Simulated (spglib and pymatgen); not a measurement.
An unreduced description of a crystal follows.

```cif
data_H8Cl4Lu4O8
_chemical_formula_sum 'Cl4 H8 Lu4 O8'
_space_group_name_H-M_alt 'P 1'
_space_group_IT_number 1
_cell_length_a 13.05867
_cell_length_b 7.02665
_cell_length_c 12.59400
_cell_angle_alpha 90.000
_cell_angle_beta 15.330
_cell_angle_gamma 82.536
loop_
_space_group_symop_operation_xyz
  'x, y, z'
loop_
_atom_site_label
_atom_site_type_symbol
_atom_site_fract_x
_atom_site_fract_y
_atom_site_fract_z
_atom_site_occupancy
Cl1 Cl 0.67817 0.09718 0.88348 1
Cl2 Cl 0.41367 0.36168 0.64798 1
Cl3 Cl 0.67817 0.59718 0.96190 1
Cl4 Cl 0.41367 0.86168 0.72640 1
H1 H 0.25270 0.52265 0.25148 1
H2 H 0.60894 0.16641 0.62280 1
H3 H 0.48290 0.79245 0.98708 1
H4 H 0.83914 0.93621 0.16504 1
H5 H 0.60894 0.66641 0.36104 1
H6 H 0.25270 0.02265 0.44484 1
H7 H 0.48290 0.29245 0.24884 1
H8 H 0.83914 0.43621 0.35840 1
Lu1 Lu 0.04570 0.72965 0.75452 1
Lu2 Lu 0.04614 0.22921 0.85536 1
Lu3 Lu 0.04570 0.22965 0.35580 1
Lu4 Lu 0.04614 0.72921 0.25408 1
O1 O 0.42551 0.34984 0.37826 1
O2 O 0.66633 0.10902 0.63744 1
O3 O 0.66633 0.60902 0.23162 1
O4 O 0.79464 0.48071 0.47692 1
O5 O 0.42551 0.84984 0.97244 1
O6 O 0.29720 0.97815 0.47436 1
O7 O 0.29720 0.47815 0.13296 1
O8 O 0.79464 0.98071 0.13552 1
```

Problem. What is the symmetry of this crystal? Give space group, standard cell and sites.

Solution. Orthorhombic, point group mmm, Pearson symbol oP24; the primitive cell holds 24 atoms. Sites, in one of the equivalent choices of origin:

Space group Pnma (No. 62); a = 12.594 Å, b = 3.453 Å, c = 6.120 Å, α = 90.00°, β = 90.00°, γ = 90.00°

| atom | site | symmetry | x | y | z |
|---|---|---|---|---|---|
| Lu | 4c | .m. | 0.0506 | 0.2500 | 0.2498 |
| H | 4c | .m. | 0.3467 | 0.2500 | 0.4568 |
| H | 4c | .m. | 0.1191 | 0.2500 | 0.6870 |
| Cl | 4c | .m. | 0.2108 | 0.7500 | 0.3822 |
| O | 4c | .m. | 0.0793 | 0.7500 | 0.0013 |
| O | 4c | .m. | 0.0471 | 0.2500 | 0.6296 |

The structure is the DFT-relaxed one (GGA, GGA+U or r2SCAN) of Materials Project entry mp-976349. (spglib and pymatgen; tolerance 0.01 Å.)
